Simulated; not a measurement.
DFT, PBE, plane waves, the program's default PAW files: Sr3(AlAs2)2, atoms displaced (from the phase in space group 15, mp-1189305) (Al4As8Sr6), 18 atoms. Basis and mesh were picked for this test and aren't claimed converged.

| Property | Result |
|---|---|
| cell | 8.57, 8.57, 6.84 Å; 90.4, 90.4, 75.3° |
| distance to the nearest atom | 2.41 to 3.09 Å |
| task | md |
| k mesh | 2×2×2 |
| hamiltonian.xc | pbe |
| kind of files | paw |
| scf.occupations.method | fermi_dirac |
| scf.occupations.width | 0.05 eV |
| output.forces | true |
| md.timestep | 1 fs |
| md.n_steps | 12 |
| md.ensemble | nve |
| md.temperature | 300 K |
| md.initial_velocities | maxwell_boltzmann |
| md.seed | 7 |
| binding of workers (--pin) | off |
| k-point pools (--kpoint-pools) | 1 |
| memory maximum (--max-ram) | 8GiB |
| accuracy | medium (default) |
| basis.precision | auto (default) |
| basis.xc_grid | 2 (default) |
| scf.mixing.preconditioner | auto (default) |
| scf.convergence.dr2_threshold | 1.8e-08 (default) |
| scf.lower_state_search | light (default) |
| k-points after symmetry | 8 |
| bands at the start | 116 |
| electrons | 192 |
| plane waves at Γ | 9535 |
| cutoff (eV) | 420 |
| FFT grid | 60×60×48 |
| symmetry operations | 1 |

One run each.

All on 4 threads. Base settings, kept where nothing else is said: scf.eigensolver.kind = auto (default), scf.mixing.algorithm = auto (default) (md.density_extrapolation not set). The settings tried:
- scf.mixing.algorithm = broyden
- scf.eigensolver.kind = davidson
- the base settings
- scf.mixing.algorithm = anderson
- md.density_extrapolation = second_order
- md.density_extrapolation = transplant
- md.density_extrapolation = none

Problem. Which settings need the fewest SCF iterations (all cycles of the run, searches included), which the most, and do any fail to converge?

Solution. Fewest SCF iterations (all cycles of the run, searches included): md.density_extrapolation = second_order (43). Most among those that reach the base run's result: md.density_extrapolation = none (103). All converged.

| setting | SCF iterations (all cycles of the run, searches included) | applications of H to a band | end |
|---|---|---|---|
| md.density_extrapolation = second_order | 43 | 131115 | converged |
| the base settings | 57 | 129262 | converged |
| scf.mixing.algorithm = broyden | 58 | 123579 | converged |
| scf.mixing.algorithm = anderson | 58 | 127442 | converged |
| scf.eigensolver.kind = davidson | 63 | 206524 | converged |
| md.density_extrapolation = transplant | 67 | 149409 | converged |
| md.density_extrapolation = none | 103 | 222754 | converged |

An iteration's cost differs between solvers, so these counts don't give the time.

Keys are those of the program.
